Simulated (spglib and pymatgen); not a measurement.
Ce3CuGeS7: hexagonal, a = 10.1979 Å, b = 10.1979 Å, c = 5.8636 Å, α = 90.00°, β = 90.00°, γ = 120.00°.

Q: Give the spacings of the planes (323) and (1 -1 3) and the angle between them.

A: d(323) = 1.407 Å, d(1 -1 3) = 1.908 Å, angle between normals 44.0°; both lie in the zone [9 -6 -5].

Q: Compute d for (0 -1 1) and (-2 -1 3) and their interplanar angle.

A: d(0 -1 1) = 4.885 Å, d(-2 -1 3) = 1.687 Å, angle between normals 21.5°; both lie in the zone [-1 -1 -1].

Q: Give the spacings of the planes (-1 0 2) and (0 -1 2) and the angle between them.

A: d(-1 0 2) = 2.783 Å, d(0 -1 2) = 2.783 Å, angle between normals 18.1°; both lie in the zone [221].

Structure: Materials Project mp-558303, relaxed with DFT. Worked out with spglib and pymatgen to 0.01 Å.
